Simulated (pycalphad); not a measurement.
An equivalent pycalphad script:

```python
from pycalphad import Database, equilibrium, calculate, variables as v
import numpy as np
db = Database('COST507.tdb')
comps = ['ZN', 'SN', 'VA']
phases = ['BCT_A5', 'HCP_ZN', 'LIQUID']
eq = equilibrium(db, comps, phases, {v.X('SN'): 0.547, v.T: np.arange(900, 299, -10), v.P: 101325, v.N: 1}, output=['HM', 'SM'])
```

Computed with pycalphad from the COST 507 light-alloy database (1999), at 1 atm. The data set is of 1999 and partly superseded. Phase fractions are per mole of atoms.

Results at three of the temperatures:

```
T = 720.00 K, P = 101325 Pa, N = 1 mol of atoms
G = -44055 J/mol, H = 22190 J/mol, S = 92.01 J/(mol K)  (SER reference)
chemical potentials (J/mol): Zn -38255, Sn -48859
phase             fraction      x(Zn)      x(Sn)
LIQUID              1.0000     0.4530     0.5470
```

```
T = 540.00 K, P = 101325 Pa, N = 1 mol of atoms
G = -28351 J/mol, H = 13946 J/mol, S = 78.33 J/(mol K)  (SER reference)
chemical potentials (J/mol): Zn -24539, Sn -31508
phase             fraction      x(Zn)      x(Sn)
LIQUID              0.7561     0.2769     0.7231
HCP_ZN              0.2439     0.9989     0.0011
```

```
T = 440.00 K, P = 101325 Pa, N = 1 mol of atoms
G = -21415 J/mol, H = 3893 J/mol, S = 57.52 J/(mol K)  (SER reference)
chemical potentials (J/mol): Zn -19075, Sn -23352
phase             fraction      x(Zn)      x(Sn)
BCT_A5              0.5496     0.0049     0.9951
HCP_ZN              0.4504     0.9998   0.000239
```

Changes of the phase set, refined by bisection:

| T (°C) | phases above | phases below |
|---|---|---|
| 323.4 | liquid | hcp (Zn) + liquid |
| 198.5 | hcp (Zn) + liquid | bct (Sn) + hcp (Zn) |

HCP_ZN is hcp (Zn); BCT_A5 is bct (Sn).
